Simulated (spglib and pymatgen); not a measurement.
```yaml
crystal:
  lattice:
    - [7.02161, 0.00000, 0.00000]
    - [0.00000, 9.52792, 0.00000]
    - [0.00000, 0.00000, 6.38955]
  atoms:
    - { symbol: Tb, position: [0.39978, 0.75000, 0.54022] }
    - { symbol: Tb, position: [0.60022, 0.25000, 0.45978] }
    - { symbol: Tb, position: [0.10022, 0.25000, 0.04022] }
    - { symbol: Tb, position: [0.89978, 0.75000, 0.95978] }
    - { symbol: Sc, position: [0.50000, 0.00000, 0.00000] }
    - { symbol: Sc, position: [0.00000, 0.00000, 0.50000] }
    - { symbol: Sc, position: [0.00000, 0.50000, 0.50000] }
    - { symbol: Sc, position: [0.50000, 0.50000, 0.00000] }
    - { symbol: S, position: [0.18460, 0.57039, 0.82392] }
    - { symbol: S, position: [0.81540, 0.42961, 0.17608] }
    - { symbol: S, position: [0.31540, 0.42961, 0.32392] }
    - { symbol: S, position: [0.68460, 0.57039, 0.67608] }
    - { symbol: S, position: [0.68460, 0.92961, 0.67608] }
    - { symbol: S, position: [0.31540, 0.07039, 0.32392] }
    - { symbol: S, position: [0.81540, 0.07039, 0.17608] }
    - { symbol: S, position: [0.18460, 0.92961, 0.82392] }
    - { symbol: S, position: [0.45297, 0.25000, 0.85685] }
    - { symbol: S, position: [0.54703, 0.75000, 0.14315] }
    - { symbol: S, position: [0.04703, 0.75000, 0.35685] }
    - { symbol: S, position: [0.95297, 0.25000, 0.64315] }
```

Q: Give the reciprocal lattice vectors (with 2π) and the volume of the Brillouin zone.

A: rows in 1/Å:
```
0.8948  0.0000  0.0000
0.0000  0.6594  0.0000
0.0000  0.0000  0.9834
```

Zone volume 0.5803 Å⁻³.

Q: Reduce the Γ-centred 5×4×5 Monkhorst–Pack mesh by symmetry and time reversal: how many points are left?

A: 27 of 100.

Structure: Materials Project mp-1188262, relaxed with DFT. (spglib and pymatgen; tolerance 0.01 Å.)
